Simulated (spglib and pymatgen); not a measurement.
**Pm3Ge structure problem**

```
CELL_PARAMETERS angstrom
      4.76112     0.00000     0.00000
      0.00000     4.76112     0.00000
      0.00000     0.00000     4.76112
ATOMIC_POSITIONS crystal
  Pm 0.00000 0.50000 0.50000
  Pm 0.50000 0.00000 0.50000
  Pm 0.50000 0.50000 0.00000
  Ge 0.00000 0.00000 0.00000
```

**Question.** Give the reciprocal lattice vectors (with 2π) and the volume of the Brillouin zone.

**Answer.** rows in 1/Å:
```
1.3197  0.0000  0.0000
0.0000  1.3197  0.0000
0.0000  0.0000  1.3197
```

Zone volume 2.298 Å⁻³.

**Question.** How many irreducible k-points remain of a Γ-centred 9×9×9 mesh, with time reversal?

**Answer.** 35 of 729.

Structure: Materials Project mp-862731, relaxed with DFT. Analysis: spglib and pymatgen, 0.01 Å.
